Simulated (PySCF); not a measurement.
Gas-phase reaction: WF₆ + 2 O → WO₂F₂ + 4 F

Computed with PySCF (xtb for GFN2) and rigid-rotor harmonic-oscillator thermochemistry at 1 bar. † marks an energy on the PBE0/def2-TZVP geometry and frequencies; other levels use their own. MP2 freezes the core. Open shells (unrestricted): O (multiplicity 3, electronic degeneracy 9), F (multiplicity 2, electronic degeneracy 6); the rest are closed-shell singlets. GFN2 has no spin-polarisation term. Spin-orbit splitting is ignored; it lowers the true energy and changes the entropy of O, F. W: scalar-relativistic def2 core potential, no spin-orbit coupling. WO₂F₂: computed as isolated molecules; such fragments, hydroxides, amides, oligomers or adducts are transient or little studied in the gas. MP2 isn't extrapolated to the basis-set limit; its ΔH°(298 K) is 518.7 kJ in def2-SVP and 530.9 kJ in def2-TZVPP. The harmonic model lacks anharmonicity and excited electronic states, which grow with temperature; levels with a mode under 35 cm⁻¹ are left out. Warning, point group unlike the PBE0 one: WO₂F₂ (GFN2-xTB).

| level | ΔE electronic, kJ | ΔH°(298 K), kJ | ΔS°(298 K), J/K | ΔG°(1000 K), kJ |
|---|---|---|---|---|
| BLYP/def2-TZVP† | 588 | 584 | 287 | 299 |
| GFN2-xTB | 489 | 488 | 279 | 214 |
| MP2/def2-SVP† | 523 | 519 | 287 | 234 |
| PBE0/def2-SVP† | 606 | 602 | 287 | 318 |
| r2SCAN/def2-TZVP† | 620 | 616 | 287 | 331 |
| ωB97M-V/def2-TZVP† | 603 | 599 | 287 | 315 |
ΔH° is lowest at GFN2-xTB and highest at r2SCAN/def2-TZVP†. No reference value is set beside these.
